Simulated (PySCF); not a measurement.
Gas-phase reaction: 2 C2H5OH + 2 CO2 ⇌ 3 C2H4 + 6 O

Energies from PySCF, thermal terms from the rigid-rotor harmonic-oscillator model, ideal gas at 1 bar. The comparison is the NASA 1993 polynomial table, which mixes measured and estimated data. † marks an energy on the PBE0/def2-TZVP geometry and frequencies; other levels use their own. CCSD(T) freezes the core. 6-31G* has spherical d functions here. Open shells (unrestricted): O (multiplicity 3); the rest are closed-shell singlets. Spin-orbit splitting is ignored; it lowers the true energy and changes the entropy of O. CCSD(T) isn't extrapolated to the basis-set limit.

Levels: a) BLYP/def2-TZVP†; b) HF/6-31G*; c) M06-2X/def2-TZVP†; d) CCSD(T)/def2-SVP†; e) HF/def2-TZVP†.

Problem. Order the levels by the distance of their ΔH°(298 K) from the table for this reaction, closest first.

Solution. c (+12 kJ), a (+45 kJ), d (-198 kJ), e (-1299 kJ), b (-1342 kJ)

The table gives 2909 kJ. The order holds for this reaction alone, and for the 1993 entries, some of which have been revised since.
